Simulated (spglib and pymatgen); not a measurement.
Space group I-42d (No. 122); a = b = 9.7046 Å, c = 29.1874 Å, α = β = γ = 90.00°

```tsv
atom	site	symmetry	x	y	z
La	16e	1	0.2566	0.1321	0.0399
La	8c	2..	0.0000	0.0000	0.1670
La	8d	.2.	0.2500	0.1193	0.3750
Te	16e	1	0.1746	0.4276	0.3170
Te	16e	1	0.3204	0.0734	0.1465
Te	16e	1	0.1748	0.0794	0.2661
```

Question: How many optical modes are there at Γ, of which symmetry, and which show in IR and Raman spectra?

Answer: Point group -42m, 40 atoms in the primitive cell, 120 modes. Γ = 14A1 + 15A2 + 14B1 + 15B2 + 31E. Acoustic: B2 + E. IR active: 14B2 + 30E. Raman active: 14A1 + 14B1 + 14B2 + 30E. Silent: 15A2. (Labels as in phonopy's character tables, standard setting.)

Coordinates from mp-32755 of the Materials Project (computed, not measured). (spglib and pymatgen; tolerance 0.01 Å.)
